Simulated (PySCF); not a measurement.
Gas-phase reaction: BH + C3H3 (propargyl) + 5 H → B(CH3)3

Energies from PySCF, thermal terms from the rigid-rotor harmonic-oscillator model, ideal gas at 1 bar. † marks an energy on the PBE0/def2-TZVP geometry and frequencies; other levels use their own. CCSD(T) freezes the core. 6-31G* has spherical d functions here. Open shells (unrestricted): C3H3 (propargyl) (multiplicity 2), H (multiplicity 2); the rest are closed-shell singlets. B3LYP is the form with VWN-RPA correlation. Methyl groups turn as free rotors in B(CH3)3. CCSD(T) isn't extrapolated to the basis-set limit. The harmonic model lacks anharmonicity and excited electronic states, which grow with temperature; levels with a mode under 35 cm⁻¹ are left out. Warning, large T1 diagnostic: C3H3 (propargyl) (CCSD(T)/def2-SVP†). Warning, spin contamination: C3H3 (propargyl) (CCSD(T)/def2-SVP†, HF/def2-TZVP†).

```csv
level,"ΔE electronic, kJ","ΔH°(298 K), kJ","ΔS°(298 K), J/K","ΔG°(1800 K), kJ"
B3LYP/6-31G*,-2151,-2011,-683,-665
B3LYP/def2-TZVP†,-2120,-1982,-682,-643
CCSD(T)/def2-SVP†,-2075,-1936,-682,-598
HF/def2-TZVP†,-1763,-1625,-682,-286
M06-2X/def2-TZVP†,-2137,-1999,-682,-660
PBE/def2-SVP,-2124,-1991,-682,-656
PBE/def2-TZVP†,-2110,-1972,-682,-633
PBE0/def2-TZVP,-2137,-1999,-682,-660
r2SCAN/def2-TZVP†,-2149,-2011,-682,-672
LDA/def2-TZVP†,-2343,-2204,-682,-865
ωB97M-V/def2-TZVP†,-2148,-2010,-682,-671
```
ΔH° is lowest at LDA/def2-TZVP† and highest at HF/def2-TZVP†. No reference value is set beside these.
